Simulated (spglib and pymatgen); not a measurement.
# Ni₂Hg₂OF₆: a form to analyse

```yaml
crystal:
  lattice:
    - [0.00000, 5.25784, 5.25784]
    - [5.25784, 0.00000, 5.25784]
    - [5.25784, 5.25784, 0.00000]
  atoms:
    - { symbol: Ni, position: [0.62500, 0.12500, 0.12500] }
    - { symbol: Ni, position: [0.12500, 0.62500, 0.12500] }
    - { symbol: Ni, position: [0.12500, 0.12500, 0.62500] }
    - { symbol: Ni, position: [0.12500, 0.12500, 0.12500] }
    - { symbol: Hg, position: [0.62500, 0.62500, 0.12500] }
    - { symbol: Hg, position: [0.62500, 0.62500, 0.62500] }
    - { symbol: Hg, position: [0.12500, 0.62500, 0.62500] }
    - { symbol: Hg, position: [0.62500, 0.12500, 0.62500] }
    - { symbol: O, position: [0.75000, 0.75000, 0.75000] }
    - { symbol: O, position: [0.50000, 0.50000, 0.50000] }
    - { symbol: F, position: [0.19790, 0.80210, 0.19790] }
    - { symbol: F, position: [0.05210, 0.44790, 0.05210] }
    - { symbol: F, position: [0.80210, 0.19790, 0.80210] }
    - { symbol: F, position: [0.44790, 0.05210, 0.44790] }
    - { symbol: F, position: [0.44790, 0.05210, 0.05210] }
    - { symbol: F, position: [0.80210, 0.19790, 0.19790] }
    - { symbol: F, position: [0.05210, 0.44790, 0.44790] }
    - { symbol: F, position: [0.19790, 0.80210, 0.80210] }
    - { symbol: F, position: [0.44790, 0.44790, 0.05210] }
    - { symbol: F, position: [0.80210, 0.80210, 0.19790] }
    - { symbol: F, position: [0.05210, 0.05210, 0.44790] }
    - { symbol: F, position: [0.19790, 0.19790, 0.80210] }
```

Compute the reciprocal basis b1, b2, b3 (a_i·b_j = 2π δ_ij).

rows in 1/Å:
```
-0.5975   0.5975   0.5975
 0.5975  -0.5975   0.5975
 0.5975   0.5975  -0.5975
```

Zone volume 0.8533 Å⁻³.

Reduce the Γ-centred 4×4×4 Monkhorst–Pack mesh by symmetry and time reversal: how many points are left?

8 of 64.

Which high-symmetry points and path would a band plot use?

This is not unique; one that fits is the path of Hinuma et al. (seekpath, lattice type cF2): Γ–X, X–U, K–Γ, Γ–L, L–W, W–X.

| point | k1 | k2 | k3 |
|---|---|---|---|
| Γ | 0.0000 | 0.0000 | 0.0000 |
| X | 0.5000 | 0.0000 | 0.5000 |
| U | 0.6250 | 0.2500 | 0.6250 |
| K | 0.3750 | 0.3750 | 0.7500 |
| L | 0.5000 | 0.5000 | 0.5000 |
| W | 0.5000 | 0.2500 | 0.7500 |

Structure: Materials Project mp-504704, relaxed with DFT. By spglib and pymatgen, symprec 0.01 Å.
